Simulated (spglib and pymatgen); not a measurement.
Space group P6₃/mmc (No. 194); a = b = 5.8322 Å, c = 14.2734 Å, α = β = 90.00°, γ = 120.00°

| atom | site | symmetry | x | y | z |
|---|---|---|---|---|---|
| Rb | 4f | 3m. | 0.3333 | 0.6667 | 0.0926 |
| Rb | 2b | -6m2 | 0.0000 | 0.0000 | 0.2500 |
| Ni | 4f | 3m. | 0.6667 | 0.3333 | 0.1556 |
| Ni | 2a | -3m. | 0.0000 | 0.0000 | 0.0000 |
| F | 12k | .m. | 0.3308 | 0.1654 | 0.0801 |
| F | 6h | mm2 | 0.5174 | 0.0348 | 0.2500 |

### Question
Generate every atomic position in the conventional cell.

### Answer
30 atoms, in fractional coordinates:

```
atom       x       y       z
----  ------  ------  ------
Rb    0.3333  0.6667  0.0926
Rb    0.3333  0.6667  0.4074
Rb    0.6667  0.3333  0.5926
Rb    0.6667  0.3333  0.9074
Rb    0.0000  0.0000  0.2500
Rb    0.0000  0.0000  0.7500
Ni    0.3333  0.6667  0.6556
Ni    0.3333  0.6667  0.8444
Ni    0.6667  0.3333  0.1556
Ni    0.6667  0.3333  0.3444
Ni    0.0000  0.0000  0.0000
Ni    0.0000  0.0000  0.5000
F     0.1654  0.3308  0.5801
F     0.1654  0.3308  0.9199
F     0.1654  0.8346  0.5801
F     0.1654  0.8346  0.9199
F     0.3308  0.1654  0.0801
F     0.3308  0.1654  0.4199
F     0.6692  0.8346  0.5801
F     0.6692  0.8346  0.9199
F     0.8346  0.1654  0.0801
F     0.8346  0.1654  0.4199
F     0.8346  0.6692  0.0801
F     0.8346  0.6692  0.4199
F     0.0348  0.5174  0.7500
F     0.4826  0.5174  0.7500
F     0.4826  0.9652  0.7500
F     0.5174  0.0348  0.2500
F     0.5174  0.4826  0.2500
F     0.9652  0.4826  0.2500
```

The structure is the DFT-relaxed one (GGA, GGA+U or r2SCAN) of Materials Project entry mp-556488. (spglib and pymatgen; tolerance 0.01 Å.)
